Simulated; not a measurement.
Bond stretch in NH, triplet.

Computed with: UHF/aug-cc-pVDZ; UMP2 = MP2 on UHF/aug-cc-pVDZ, frozen core run with an electronic-structure code; UCCSD = CCSD on UHF/aug-cc-pVDZ, frozen core; UCCSD(T) = unnamed code with CCSD(T) on UHF/aug-cc-pVDZ, frozen core; CASSCF(6,5)/aug-cc-pVDZ; MRCISD+Q = FIC MRCISD+Q on CASSCF(6,5)/aug-cc-pVDZ, frozen core; NEVPT2 = SC NEVPT2 on CASSCF(6,5)/aug-cc-pVDZ, frozen core; NEVPT4(SD) = FIC NEVPT4(SD) on CASSCF(6,5)/aug-cc-pVDZ, frozen core; UCCSDT = CCSDT on UHF/aug-cc-pVDZ, frozen core; UCCSDT(Q) = CCSDT(Q) on UHF/aug-cc-pVDZ, frozen core; UKS-CAM-B3LYP = unnamed code with unrestricted CAM-B3LYP/aug-cc-pVDZ; UKS-BLYP = unrestricted BLYP/aug-cc-pVDZ; UKS-PBE = unrestricted PBE/aug-cc-pVDZ run with an electronic-structure code; FCI = full CI/aug-cc-pVDZ, frozen core.

All curves are set to zero at 1.04 Å and compared with full CI in the same basis at 1.04, 1.08, 1.09, 1.16, 1.19, 1.28, 1.40, 1.55, 1.71, 1.89, 2.09, 2.27, 2.56, 2.84, 3.13, 3.62, 4.14 Å.

Task: Which method stays most parallel to full CI over these points, and which least?

Result: UCCSDT(Q) has the smallest spread and UHF the largest. In order (mEh): UCCSDT(Q) 0.10, UCCSDT 0.32, MRCISD+Q 1.16, NEVPT4(SD) 1.44, NEVPT2 2.60, UCCSD(T) 3.13, UCCSD 5.70, UKS-CAM-B3LYP 16.10, CASSCF(6,5) 18.31, UKS-PBE 19.47, UKS-BLYP 21.69, UMP2 24.71, UHF 50.86.

Errors against full CI at some of the points (mEh):

```tsv
method	1.28 Å	1.55 Å	2.09 Å	2.56 Å	4.14 Å
UCCSDT(Q)	0.0	0.0	0.0	0.0	-0.1
UCCSDT	0.1	0.2	0.2	0.1	-0.1
MRCISD+Q	0.1	0.1	-0.4	-0.8	-1.0
NEVPT4(SD)	-0.1	-0.3	-0.9	-1.3	-1.4
NEVPT2	-0.5	-0.6	-1.5	-2.2	-2.6
UCCSD(T)	0.3	1.1	2.8	0.9	-0.3
UCCSD	1.0	2.9	3.1	-0.1	-1.5
UKS-CAM-B3LYP	2.8	9.3	14.2	14.8	16.1
CASSCF(6,5)	-1.5	-5.2	-13.7	-16.9	-18.3
UKS-PBE	-1.1	1.7	13.4	16.7	18.4
UKS-BLYP	-1.9	-0.7	10.7	16.4	19.7
UMP2	5.2	20.1	4.4	-2.6	-4.6
UHF	8.7	5.5	-27.5	-37.1	-40.2
```

The unrestricted determinant behind UHF, UMP2, UCCSD, UCCSD(T), UCCSDT, UCCSDT(Q) is spin-contaminated at 1.40 to 4.14 Å (<S²> up to 3.0, against 2.00 for a pure triplet). The unrestricted determinant behind UKS-CAM-B3LYP, UKS-BLYP, UKS-PBE is spin-contaminated at 1.71 to 4.14 Å (<S²> up to 3.0, against 2.00 for a pure triplet).
